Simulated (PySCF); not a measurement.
Gas-phase reaction: 4 H + 3 GeO2 → Ge(OH)4 + 2 GeO

Energies from PySCF (xtb for GFN2), thermal terms from the rigid-rotor harmonic-oscillator model, ideal gas at 1 bar. † marks an energy on the PBE0/def2-TZVP geometry and frequencies; other levels use their own. MP2 and CCSD(T) freeze the core. Open shells (unrestricted): H (multiplicity 2); the rest are closed-shell singlets. GFN2 has no spin-polarisation term. Ge: all electrons, no relativistic terms. GeO2, Ge(OH)4: computed as isolated molecules; such fragments, hydroxides, amides, oligomers or adducts are transient or little studied in the gas. MP2 isn't extrapolated to the basis-set limit; its ΔH°(298 K) is -1574.1 kJ in def2-SVP and -1582.6 kJ in def2-TZVPP. CCSD(T) isn't extrapolated to the basis-set limit; its ΔH°(298 K) is -1662.3 kJ in def2-SVP and -1676.1 kJ in def2-TZVPP. The harmonic model lacks anharmonicity and excited electronic states, which grow with temperature; levels with a mode under 35 cm⁻¹ are left out. Internal rotation in Ge(OH)4 is treated as a harmonic vibration of one conformer, which makes the entropy rough. Warning, large T1 diagnostic: GeO, GeO2 (CCSD(T)/def2-SVP†).

ΔH° and ΔS° at 298 K: BLYP/def2-TZVP† -1542 kJ, -392 J/K; CCSD(T)/def2-SVP† -1662 kJ, -392 J/K; GFN2-xTB -1673 kJ, -396 J/K; HF/def2-TZVP† -1648 kJ, -392 J/K; MP2/def2-SVP† -1574 kJ, -392 J/K; PBE/def2-SVP -1565 kJ, -394 J/K.

Problem. With the heat capacities included, give log10 K (1 bar) at 600, 1200, 1400, 1800, 2000 K from BLYP/def2-TZVP†, CCSD(T)/def2-SVP†, GFN2-xTB, HF/def2-TZVP†, MP2/def2-SVP†, PBE/def2-SVP.

Solution. 
```csv
T (K),BLYP/def2-TZVP†,CCSD(T)/def2-SVP†,GFN2-xTB,HF/def2-TZVP†,MP2/def2-SVP†,PBE/def2-SVP
600,113.3,123.8,124.6,122.6,116.2,115.3
1200,45.5,50.8,51.2,50.2,47.0,46.5
1400,35.8,40.3,40.7,39.8,37.0,36.6
1800,22.8,26.3,26.6,25.9,23.7,23.4
2000,18.2,21.4,21.6,21.0,19.1,18.8
```
